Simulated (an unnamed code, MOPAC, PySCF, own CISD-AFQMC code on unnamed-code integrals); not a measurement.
Members of the series SiXY, Y = H; each row names its spin state. All species are isolated molecules in the gas phase. One relaxed conformer stands for each flexible species; it need not be the lowest. Strings in code marks are SMILES.

Quantity: adiabatic spin-state energy, in kcal/mol. HF references are unrestricted for open shells and restricted for singlets. The restricted reference of `[SiH2]`, `F[SiH]`, `[SiH]Cl`, `O[SiH]` and `[SiH]S` is unstable towards unrestricted orbitals. AFQMC values (own CISD-AFQMC code on the unnamed code integrals) carry a statistical error of up to ±0.28 kcal/mol (one standard error) and the bias of the phaseless constraint. Semi-empirical values (MOPAC) are differences of heats of formation.

Level 1: composite: frozen-core CCSD(T) with HF/cc-pVQZ and the correlation energy extrapolated as X^-3 from cc-pVTZ and cc-pVQZ, plus phaseless AFQMC minus CCSD(T) in cc-pVTZ // PBE0-D3(BJ)/def2-TZVP (unnamed code)
Level 2: PBE-D3(BJ)/def2-TZVP // PBE0-D3(BJ)/def2-TZVP (PySCF)
Level 3: SVWN5/6-31G* // PBE0-D3(BJ)/def2-TZVP (PySCF)
Level 4: PM6 // PBE0-D3(BJ)/def2-TZVP (MOPAC)

```csv
species,level 1,level 2,level 3,level 4
`F[SiH]`: multiplicity 3 minus multiplicity 1,38.3,34.3,38.4,27.2
`O[SiH]`: multiplicity 3 minus multiplicity 1,40.0,35.3,39.8,25.1
`[SiH2]`: multiplicity 3 minus multiplicity 1,20.4,16.2,18.5,11.6
`[SiH]Cl`: multiplicity 3 minus multiplicity 1,34.0,30.2,33.2,28.0
`[SiH]S`: multiplicity 3 minus multiplicity 1,35.8,32.7,36.4,17.4
```
